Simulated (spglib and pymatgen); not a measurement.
Space group P-6m2 (No. 187); a = 2.855 Å, b = 2.855 Å, c = 12.614 Å, α = 90.00°, β = 90.00°, γ = 120.00°

```
atom  site  symmetry       x       y       z
----  ----  --------  ------  ------  ------
Al      1e      -6m2  0.6667  0.3333  0.0000
Cr      2i       3m.  0.6667  0.3333  0.3353
Cr      2h       3m.  0.3333  0.6667  0.1658
Ga      1d      -6m2  0.3333  0.6667  0.5000
C       2g       3m.  0.0000  0.0000  0.2504
```

**Question.** List all atoms of the conventional cell.

**Answer.** 8 atoms, in fractional coordinates:

```csv
atom,x,y,z
Al,0.6667,0.3333,0.0000
Cr,0.6667,0.3333,0.3353
Cr,0.6667,0.3333,0.6647
Cr,0.3333,0.6667,0.1658
Cr,0.3333,0.6667,0.8342
Ga,0.3333,0.6667,0.5000
C,0.0000,0.0000,0.2504
C,0.0000,0.0000,0.7496
```

The structure is the DFT-relaxed one (GGA, GGA+U or r2SCAN) of Materials Project entry mp-1228967. Analysis: spglib and pymatgen, 0.01 Å.
